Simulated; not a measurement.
A self-consistent single point of a (100) slab of HfB2 (cut from a parent of space group no. 191; 9 atoms in the cell) with the unnamed code.

Method: PBE (plane waves, PAW; the unnamed code).

```yaml
crystal:
  lattice:
    - [3.14942, 0.00000, 0.00000]
    - [0.00000, 3.49044, 0.00000]
    - [0.00000, 0.00000, 21.27328]
  atoms:
    - { symbol: Hf, position: [0.25000, 0.00000, 0.37179] }
    - { symbol: B, position: [0.75000, 0.50000, 0.32905] }
    - { symbol: B, position: [0.75000, 0.50000, 0.41452] }
    - { symbol: Hf, position: [0.75000, 0.00000, 0.50000] }
    - { symbol: B, position: [0.25000, 0.50000, 0.45726] }
    - { symbol: B, position: [0.25000, 0.50000, 0.54274] }
    - { symbol: Hf, position: [0.25000, 0.00000, 0.62821] }
    - { symbol: B, position: [0.75000, 0.50000, 0.58548] }
    - { symbol: B, position: [0.75000, 0.50000, 0.67095] }
```

Reference input (self-consistent single point, DFT, PBE, plane waves, default PAW files): basis.ecutwfc = 420 eV; kpoints.mp_grid.grid = 10 9 1; hamiltonian.xc = pbe; hamiltonian.pseudopotentials = {kind: paw} (the program's default PAW files); scf.occupations.method = gaussian; scf.occupations.width = 0.1 eV. This run's input differs from it in these lines:

Input for the unnamed code:
```diff
@@ -19,3 +19,3 @@
 kpoints:
-  mp_grid: { grid: [10, 9, 1] }
+  mp_grid: { grid: [7, 6, 1] }
 hamiltonian:
```

Output (repeated stretches shortened):

```
SCF iter   1: F=—  HF=-48102.523833 eV  |F-HF|=—  |Δ(HF+E_count)|=         —  Δρ=5.31e-3  dr2=4.27e-1  ethr=1.77e-3  ⟨swp⟩=8.0  Hψ=4012  notcnv=0  defer=5
all-band conjugate gradients solve this SCF's bands
preconditioner: auto → LDOS
SCF iter   2: F=—  HF=-48102.611900 eV  |F-HF|=—  |Δ(HF+E_count)|=   8.81e-2  Δρ=8.36e-3  dr2=1.32e0  ethr=4.45e-4  ⟨swp⟩=3.1  Hψ=1487  notcnv=0  defer=63  recentre
   [... lines left out ...]
SCF iter   6: F=—  HF=-48102.484446 eV  |F-HF|=—  |Δ(HF+E_count)|=   1.95e-5  Δρ=2.17e-4  dr2=9.36e-5  ethr=1.11e-7  ⟨swp⟩=3.1  Hψ=1904  notcnv=0  defer=34
SCF iter   7: F=—  HF=-48102.484591 eV  |F-HF|=—  |Δ(HF+E_count)|=   1.45e-4  Δρ=8.25e-5  dr2=1.37e-5  ethr=9.75e-8  ⟨swp⟩=2.1  Hψ=1582  notcnv=0  defer=34
SCF iter   8: F=—  HF=-48102.484587 eV  |F-HF|=—  |Δ(HF+E_count)|=   4.10e-6  Δρ=1.84e-5  dr2=6.17e-7  ethr=1.42e-8  ⟨swp⟩=2.0  Hψ=1615  notcnv=0  defer=34
SCF iter   9: F=-48102.484586 eV  HF=-48102.484586 eV  |F-HF|=5.17e-8  |Δ(HF+E_count)|=   2.45e-7  Δρ=3.63e-6  dr2=2.63e-8  ethr=1.04e-10  ⟨swp⟩=15.6  Hψ=5700  notcnv=0
SCF 1 converged in 9 iterations: F = -48102.484586 eV  dr2 = 2.63e-8
Free energy (F): -48102.484586 eV
Internal energy: -48102.473731 eV  (E = F + TS)
E sigma→0 (E₀):  -48102.479159 eV
Entropy (-TS):   -0.010855 eV (-1.206 meV/atom)
Fermi energy:    4.323553 eV
--- Forces (eV/Å), atoms counted from 1 ---
  atom   1  Hf     0.00000000     0.00000000    -1.72578031
  atom   2  B      0.00000000     0.00000000     1.64128515
  atom   3  B      0.00000000     0.00000000    -0.20580882
  atom   4  Hf     0.00000000     0.00000000     0.00000000
  atom   5  B      0.00000000     0.00000000    -0.01378238
  atom   6  B      0.00000000     0.00000000     0.01378238
  atom   7  Hf     0.00000000     0.00000000     1.72578031
  atom   8  B      0.00000000     0.00000000     0.20580882
  atom   9  B      0.00000000     0.00000000    -1.64128515
--- Stress (GPa, compression-positive) ---
       -3.273974       0.000000       0.000000
        0.000000      -4.691009       0.000000
        0.000000       0.000000      -1.198919
  P = ⅓ Tr σ = -3.0546 GPa (-30.546 kbar)
  The stress holds the Pulay correction. Without it, at fixed plane waves, as pw.x and ABINIT print it: P = -3.1230 GPa
```

The run converged in 9 iterations. Against the reference run the free energy goes up by 2.2 meV/atom and the largest force goes from 1.785 to 1.726 eV/Å.

The starting cell has typed, rounded lattice constants, without a prior relaxation at this level. The slab is cut from that crystal, and its faces are unrelaxed. Its lattice was rescaled by up to half a per cent. Spin-orbit coupling is off. Spin polarisation is off, though cut faces can carry moments; the slab shows no gap. Forces in this geometry exceed 1 eV/Å.
